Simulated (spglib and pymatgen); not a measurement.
An unreduced description of a crystal follows.

```cif
data_F3KO3Rb2W
_chemical_formula_sum 'F3 K1 O3 Rb2 W1'
_space_group_name_H-M_alt 'P 1'
_space_group_IT_number 1
_cell_length_a 6.49814
_cell_length_b 15.83327
_cell_length_c 11.25792
_cell_angle_alpha 19.469
_cell_angle_beta 150.358
_cell_angle_gamma 145.167
loop_
_space_group_symop_operation_xyz
  'x, y, z'
loop_
_atom_site_label
_atom_site_type_symbol
_atom_site_fract_x
_atom_site_fract_y
_atom_site_fract_z
_atom_site_occupancy
F1 F 0.20492 0.40843 0.24220 1
F2 F 0.64480 0.40822 0.24262 1
F3 F 0.08468 0.96855 0.12196 1
K1 K 0.64480 0.68746 0.68414 1
O1 O 0.05116 0.40950 0.64642 1
O2 O 0.64480 0.97662 0.10582 1
O3 O 0.23844 0.00314 0.64642 1
Rb1 Rb 0.64480 0.43111 0.69684 1
Rb2 Rb 0.64480 0.93111 0.69684 1
W1 W 0.64480 0.17296 0.71314 1
```

Problem. What is the symmetry of this crystal? Give space group, standard cell and sites.

Solution. Orthorhombic, point group mm2, Pearson symbol oF40; the primitive cell holds 10 atoms. Sites, in one of the equivalent choices of origin:

Space group Fmm2 (No. 42); a = 9.044 Å, b = 9.137 Å, c = 9.242 Å, α = 90.00°, β = 90.00°, γ = 90.00°

```json
[
 {"atom": "K", "site": "4a", "symmetry": "mm2", "x": "0.0000", "y": "0.0000", "z": "0.4977"},
 {"atom": "Rb", "site": "8b", "symmetry": "..2", "x": "0.2500", "y": "0.2500", "z": "0.2414"},
 {"atom": "W", "site": "4a", "symmetry": "mm2", "x": "0.0000", "y": "0.0000", "z": "0.9832"},
 {"atom": "O", "site": "8d", "symmetry": ".m.", "x": "0.2032", "y": "0.0000", "z": "0.0166"},
 {"atom": "O", "site": "4a", "symmetry": "mm2", "x": "0.0000", "y": "0.0000", "z": "0.7869"},
 {"atom": "F", "site": "8c", "symmetry": "m..", "x": "0.0000", "y": "0.2801", "z": "0.4988"},
 {"atom": "F", "site": "4a", "symmetry": "mm2", "x": "0.0000", "y": "0.0000", "z": "0.2185"}
]
```

Structure: Materials Project mp-1223393, relaxed with DFT. (spglib and pymatgen; tolerance 0.01 Å.)
